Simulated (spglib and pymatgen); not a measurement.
Simulated powder pattern, Fe Kα, λ = 1.93735 Å (kinematic, ideal powder, no thermal factors, no anomalous dispersion; the 14 strongest lines at most, above 1 %, up to 2θ = 90°):

| 2θ (°) | I/Imax (%) |
|---|---|
| 24.20 | 100 |
| 42.81 | 13 |
| 43.44 | 5.9 |
| 44.54 | 58 |
| 47.17 | 21 |
| 53.38 | 7.3 |
| 54.64 | 9.3 |
| 58.92 | 28 |
| 62.75 | 14 |
| 75.24 | 8.2 |
| 75.64 | 12 |
| 78.07 | 13 |
| 80.40 | 7.1 |
| 84.64 | 7.6 |

Pick the candidate that matches the pattern.
A. CuH4(OF)2, C2/m (No. 12), a = 7.4165 Å, b = 7.3498 Å, c = 3.3380 Å, α = γ = 90.00°, β = 110.66°
B. KH4O2F, Pmc2₁ (No. 26), a = 4.1265 Å, b = 5.1936 Å, c = 8.8560 Å, α = β = γ = 90.00°
C. CuHOF, P2₁/c (No. 14), a = 5.0410 Å, b = 6.3473 Å, c = 5.2829 Å, α = γ = 90.00°, β = 113.56°
D. HgHOF, P2₁2₁2₁ (No. 19), a = 5.0132 Å, b = 6.2176 Å, c = 7.0221 Å, α = β = γ = 90.00°

C, CuHOF, P2₁/c (No. 14), a = 5.0410 Å, b = 6.3473 Å, c = 5.2829 Å, α = γ = 90.00°, β = 113.56°

Other candidates: KH4O2F, DFT-relaxed, Materials Project mp-983327; HgHOF, DFT-relaxed, Materials Project mp-23844; CuH4(OF)2, DFT-relaxed, Materials Project mp-23795.

Coordinates from mp-24242 of the Materials Project (computed, not measured). Analysis: spglib and pymatgen, 0.01 Å.
